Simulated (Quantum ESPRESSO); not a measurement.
A self-consistent single point of CsCl (P4mm, 2 atoms in the cell) with Quantum ESPRESSO.

Computed with PBE, GBRV 1.5 ultrasoft (PBE) pseudopotentials (plane waves; Quantum ESPRESSO).

The change in words: lattice scaled by 0.98; K_POINTS: automatic 6 6 6 0 0 0 → automatic 13 13 13 0 0 0. Reference geometry:
```
CELL_PARAMETERS angstrom
      4.14060     0.00000     0.00000
      0.00000     4.14060     0.00000
      0.00000     0.00000     4.14060
ATOMIC_POSITIONS crystal
  Cs 0.00000 0.00000 0.01208
  Cl 0.50000 0.50000 0.50000
```

Reference input (self-consistent single point, DFT, PBE, plane waves, GBRV 1.5 ultrasoft (PBE) pseudopotentials): ecutwfc = 40 Ry; ecutrho = 200 Ry; occupations = smearing; smearing = fd; degauss = 0.00147 Ry; potentials = {Cs: cs_pbe_v1.uspp.F.UPF, Cl: cl_pbe_v1.4.uspp.F.UPF}; K_POINTS = automatic 6 6 6 0 0 0; conv_thr = 1e-08 Ry; mixing_beta = 0.3. This run's input differs from it in these lines:

```diff
@@ -9,3 +9,3 @@
    ibrav = 6
-   celldm(1) = 7.8245999916
+   celldm(1) = 7.6681079918
    celldm(3) = 1.000000000000
@@ -30,3 +30,3 @@
 K_POINTS automatic
-6 6 6  0 0 0
+13 13 13  0 0 0
```

Output, abridged:

```
     Self-consistent Calculation

     iteration #  1     ecut=    40.00 Ry     beta= 0.30

     Threshold (ethr) on eigenvalues was too large:
     Diagonalizing with lowered threshold

     negative rho (up, down):  1.585E-02 0.000E+00

     total energy              =     -96.63388098 Ry
     estimated scf accuracy    <       0.07609557 Ry

     iteration #  2     ecut=    40.00 Ry     beta= 0.30

     negative rho (up, down):  1.574E-02 0.000E+00

     total energy              =     -96.63576847 Ry
     estimated scf accuracy    <       0.01224472 Ry

     iteration #  3     ecut=    40.00 Ry     beta= 0.30

     negative rho (up, down):  1.524E-02 0.000E+00

     total energy              =     -96.63816211 Ry
     estimated scf accuracy    <       0.00165509 Ry

   [... 4 blocks of this kind left out ...]

     iteration #  8     ecut=    40.00 Ry     beta= 0.30

     negative rho (up, down):  1.524E-02 0.000E+00

     total energy              =     -96.63832904 Ry
     estimated scf accuracy    <       0.00000001 Ry

     iteration #  9     ecut=    40.00 Ry     beta= 0.30

     negative rho (up, down):  1.523E-02 0.000E+00
     End of self-consistent calculation

     Number of k-points >= 100: set verbosity='high' to print the bands.

     the Fermi energy is     6.6912 ev

!    total energy              =     -96.63832915 Ry
     estimated scf accuracy    <          2.2E-09 Ry
     smearing contrib. (-TS)   =       0.00000000 Ry
     internal energy E=F+TS    =     -96.63832915 Ry

     convergence has been achieved in   9 iterations

     negative rho (up, down):  1.523E-02 0.000E+00

     Forces acting on atoms (cartesian axes, Ry/au):

     atom    1 type  1   force =     0.00000000    0.00000000   -0.00209476
     atom    2 type  2   force =     0.00000000    0.00000000    0.00209476

     Total force =     0.002962     Total SCF correction =     0.000010

     negative rho (up, down):  1.523E-02 0.000E+00
          total   stress  (Ry/bohr**3)                   (kbar)     P=       19.72
   0.00013423   0.00000000   0.00000000           19.75        0.00        0.00
   0.00000000   0.00013423   0.00000000            0.00       19.75        0.00
   0.00000000   0.00000000   0.00013362            0.00        0.00       19.66

   JOB DONE.
```

The run converged in 9 iterations. Against the reference run the free energy goes up by 17.1 meV/atom, the pressure goes from 0.71 to 1.97 GPa, the largest force goes from 0.038 to 0.054 eV/Å and the gap on the mesh goes from 5.215 to 5.361 eV. The full log also holds: “c_bands:  2 eigenvalues not converged”.

The starting cell has typed, rounded lattice constants, without a prior relaxation at this level. Its lattice was rescaled by up to half a per cent. One atom was moved a little off its site on purpose. For this run, on top of that: lattice scaled by 0.98.

Cost on one core of a shared machine: roughly 40 s.
